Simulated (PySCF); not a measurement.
Gas-phase reaction: 2 AlO + 2 AlF3 → 2 Al2O + 3 F2

Method: PySCF energies (xtb for GFN2) plus ideal-gas RRHO corrections (1 bar). The comparison is the NASA 1993 polynomial table, which mixes measured and estimated data. After a fit of one offset per element over all species, the range-separated, M06-2X, PBE0/def2-QZVP and CCSD(T)/def2-TZVPP enthalpies, where run, lie to one side of the table for Al2O (-34 kJ/mol): a fault of the table's entry, another state or a shared error of the levels is possible; this was not checked at source. S°(298 K) at PBE0/def2-TZVP differs from the NASA 1993 table for Al2O (+6 J/mol/K); whether the harmonic model or the table's entry is off was not settled. † marks an energy on the PBE0/def2-TZVP geometry and frequencies; other levels use their own. 6-31G* has spherical d functions here. Open shells (unrestricted): AlO (multiplicity 2); the rest are closed-shell singlets. GFN2 has no spin-polarisation term. B3LYP is the form with VWN-RPA correlation. The harmonic model lacks anharmonicity and excited electronic states, which grow with temperature; levels with a mode under 35 cm⁻¹ are left out. Soft modes under 120 cm⁻¹ make the harmonic entropy rough for Al2O. The table's entry may be an old estimate for AlO, AlF3, Al2O (not checked at source).

| level | ΔH°(298 K), kJ | minus table | ΔG°(1200 K), kJ |
|---|---|---|---|
| table | 1994.4 | - | 1843.1 |
| B3LYP/6-31G* | 1845.8 | -148.6 | 1679.1 |
| B3LYP/def2-TZVP† | 1932.3 | -62.1 | 1773.7 |
| GFN2-xTB | 2017.3 | 22.9 | 1877.9 |
| PBE/def2-SVP | 1791.4 | -203.0 | 1633.6 |
| PBE/def2-TZVP† | 1869.9 | -124.5 | 1711.3 |
| PBE0/def2-QZVP† | 1950.4 | -44.0 | 1791.8 |
| PBE0/def2-SVP† | 1843.5 | -150.9 | 1684.9 |
| PBE0/def2-TZVP | 1920.7 | -73.7 | 1762.1 |
| LDA/def2-TZVP† | 1904.3 | -90.1 | 1745.7 |
| ωB97M-V/def2-TZVP† | 1893.2 | -101.2 | 1734.6 |
| ωB97X-V/def2-TZVP† | 1919.5 | -74.9 | 1760.9 |
